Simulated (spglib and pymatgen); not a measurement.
# EuCuSn$_{2}$: a form to analyse

Here is the system:

```yaml
crystal:
  lattice:
    - [2.25828, -9.61022, 0.00000]
    - [2.25828, 9.61022, 0.00000]
    - [0.00000, 0.00000, 4.51002]
  atoms:
    - { symbol: Eu, position: [0.60794, 0.39206, 0.25000] }
    - { symbol: Eu, position: [0.39206, 0.60794, 0.75000] }
    - { symbol: Cu, position: [0.17489, 0.82511, 0.75000] }
    - { symbol: Cu, position: [0.82511, 0.17489, 0.25000] }
    - { symbol: Sn, position: [0.24932, 0.75068, 0.25000] }
    - { symbol: Sn, position: [0.75068, 0.24932, 0.75000] }
    - { symbol: Sn, position: [0.04332, 0.95668, 0.75000] }
    - { symbol: Sn, position: [0.95668, 0.04332, 0.25000] }
```

Reduce this cell to its standard setting and name the space group.

Orthorhombic, point group mmm, Pearson symbol oS16; the primitive cell holds 8 atoms. Sites, in one of the equivalent choices of origin:

Space group Cmcm (No. 63); a = 4.5166 Å, b = 19.2204 Å, c = 4.5100 Å, α = β = γ = 90.00°

```json
[
 {"atom": "Eu", "site": "4c", "symmetry": "m2m", "x": "0.0000", "y": "0.6079", "z": "0.2500"},
 {"atom": "Cu", "site": "4c", "symmetry": "m2m", "x": "0.0000", "y": "0.1749", "z": "0.7500"},
 {"atom": "Sn", "site": "4c", "symmetry": "m2m", "x": "0.0000", "y": "0.2493", "z": "0.2500"},
 {"atom": "Sn", "site": "4c", "symmetry": "m2m", "x": "0.0000", "y": "0.0433", "z": "0.7500"}
]
```

Structure: Materials Project mp-13045, relaxed with DFT. (spglib and pymatgen; tolerance 0.01 Å.)
